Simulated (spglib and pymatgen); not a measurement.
A powder of Eu₃Pt₂ is trigonal.

Simulated powder pattern, Ag Kα, λ = 0.560885 Å (kinematic, ideal powder, no thermal factors, no anomalous dispersion; the 18 strongest lines at most, above 1 %, up to 2θ = 30°):

```tsv
2θ (°)	I/Imax (%)
4.44	27
6.99	17
10.12	15
10.85	36
11.14	38
11.32	100
12.13	72
13.03	71
13.17	78
14.71	21
16.39	16
17.32	22
18.05	18
18.35	20
23.17	15
23.48	20
23.74	18
24.77	15
```

What lattice and cell parameters give these lines?

Centring R, a = b = 9.1948 Å, c = 17.3360 Å, α = β = 90.00°, γ = 120.00°. Lines: 4.44° (1 0 -1 1), 6.99° (1 1 -2 0), 10.12° (0 1 -1 5), 10.85° (2 1 -3 1)+(3 -1 -2 1), 11.14° (0006), 11.32° (1 2 -3 2)+(3 -2 -1 2), 12.13° (3 0 -3 0), 13.03° (3 -1 -2 4)+(2 1 -3 4), 13.17° (1 1 -2 6)+(2 -1 -1 6), 14.71° (4 -3 -1 1), 16.39° (4 -3 -1 4)+(1 3 -4 4), 17.32° (4 -1 -3 5)+(3 1 -4 5), 18.05° (2 3 -5 2)+(5 -3 -2 2), 18.35° (3 -2 -1 8)+(1 2 -3 8), 23.17° (2 3 -5 8)+(5 -3 -2 8), 23.48° (1 1 -2 12)+(2 -1 -1 12), 23.74° (4 -3 -1 10)+(1 3 -4 10), 24.77° (4 0 -4 10). The structure behind the pattern has space group R-3, hexagonal axes (No. 148); the lines alone need not fix it.

The structure is the DFT-relaxed one (GGA, GGA+U or r2SCAN) of Materials Project entry mp-1104698. By spglib and pymatgen, symprec 0.01 Å.
